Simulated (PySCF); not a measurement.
Gas-phase reaction: 2 SnHCl₃ + SnH₂ ⇌ SnCl₂ + 2 SnH₂Cl₂

Method: PySCF energies plus ideal-gas RRHO corrections (1 bar). † marks an energy on the PBE0/def2-TZVP geometry and frequencies. MP2 and CCSD(T) freeze the core. All species are closed-shell singlets. B3LYP is the form with VWN-RPA correlation. Sn: scalar-relativistic def2 core potential, no spin-orbit coupling. SnHCl₃, SnH₂, SnH₂Cl₂: computed as isolated molecules; such fragments, hydroxides, amides, oligomers or adducts are transient or little studied in the gas. MP2 isn't extrapolated to the basis-set limit; its ΔH°(298 K) is -107.6 kJ in def2-SVP and -127.7 kJ in def2-TZVPP. CCSD(T) isn't extrapolated to the basis-set limit; its ΔH°(298 K) is -104.5 kJ in def2-SVP and -119.2 kJ in def2-TZVPP. The harmonic model lacks anharmonicity and excited electronic states, which grow with temperature; levels with a mode under 35 cm⁻¹ are left out. Soft modes under 120 cm⁻¹ make the harmonic entropy rough for SnHCl₃, SnCl₂, SnH₂Cl₂.

ΔH° and ΔS° at 298 K: B3LYP/def2-TZVP† -137 kJ, 14 J/K; BLYP/def2-TZVP† -142 kJ, 14 J/K; CCSD(T)/def2-TZVPP† -119 kJ, 14 J/K; M06-2X/def2-TZVP† -123 kJ, 14 J/K; MP2/def2-SVP† -108 kJ, 14 J/K; MP2/def2-TZVPP† -128 kJ, 14 J/K.

### Question
With the heat capacities included, give log10 K (1 bar) at 1000, 1400, 1600, 1800, 2500 K from B3LYP/def2-TZVP†, BLYP/def2-TZVP†, CCSD(T)/def2-TZVPP†, M06-2X/def2-TZVP†, MP2/def2-SVP†, MP2/def2-TZVPP†.

### Answer
```csv
T (K),B3LYP/def2-TZVP†,BLYP/def2-TZVP†,CCSD(T)/def2-TZVPP†,M06-2X/def2-TZVP†,MP2/def2-SVP†,MP2/def2-TZVPP†
1000,7.8,8.0,6.8,7.0,6.2,7.3
1400,5.7,5.9,5.0,5.2,4.6,5.3
1600,5.0,5.2,4.5,4.6,4.1,4.7
1800,4.5,4.7,4.0,4.1,3.7,4.3
2500,3.4,3.5,3.0,3.1,2.8,3.2
```
